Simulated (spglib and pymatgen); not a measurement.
# Cs₃InBr₆ in Fm-3m

Space group Fm-3m (No. 225); a = b = c = 12.0871 Å, α = β = γ = 90.00°

| atom | site | symmetry | x | y | z |
|---|---|---|---|---|---|
| Cs | 8c | -43m | 0.2500 | 0.2500 | 0.2500 |
| Cs | 4b | m-3m | 0.5000 | 0.5000 | 0.5000 |
| In | 4a | m-3m | 0.0000 | 0.0000 | 0.0000 |
| Br | 24e | 4m.m | 0.0000 | 0.0000 | 0.2219 |

List all atoms of the conventional cell.

40 atoms, in fractional coordinates:

```tsv
atom	x	y	z
Cs	0.2500	0.2500	0.2500
Cs	0.2500	0.2500	0.7500
Cs	0.2500	0.7500	0.2500
Cs	0.2500	0.7500	0.7500
Cs	0.7500	0.2500	0.2500
Cs	0.7500	0.2500	0.7500
Cs	0.7500	0.7500	0.2500
Cs	0.7500	0.7500	0.7500
Cs	0.0000	0.0000	0.5000
Cs	0.0000	0.5000	0.0000
Cs	0.5000	0.0000	0.0000
Cs	0.5000	0.5000	0.5000
In	0.0000	0.0000	0.0000
In	0.0000	0.5000	0.5000
In	0.5000	0.0000	0.5000
In	0.5000	0.5000	0.0000
Br	0.0000	0.0000	0.2219
Br	0.0000	0.0000	0.7781
Br	0.0000	0.2219	0.0000
Br	0.0000	0.2781	0.5000
Br	0.0000	0.5000	0.2781
Br	0.0000	0.5000	0.7219
Br	0.0000	0.7219	0.5000
Br	0.0000	0.7781	0.0000
Br	0.2219	0.0000	0.0000
Br	0.2219	0.5000	0.5000
Br	0.2781	0.0000	0.5000
Br	0.2781	0.5000	0.0000
Br	0.5000	0.0000	0.2781
Br	0.5000	0.0000	0.7219
Br	0.5000	0.2219	0.5000
Br	0.5000	0.2781	0.0000
Br	0.5000	0.5000	0.2219
Br	0.5000	0.5000	0.7781
Br	0.5000	0.7219	0.0000
Br	0.5000	0.7781	0.5000
Br	0.7219	0.0000	0.5000
Br	0.7219	0.5000	0.0000
Br	0.7781	0.0000	0.0000
Br	0.7781	0.5000	0.5000
```

Structure: Materials Project mp-1112651, relaxed with DFT. (spglib and pymatgen; tolerance 0.01 Å.)
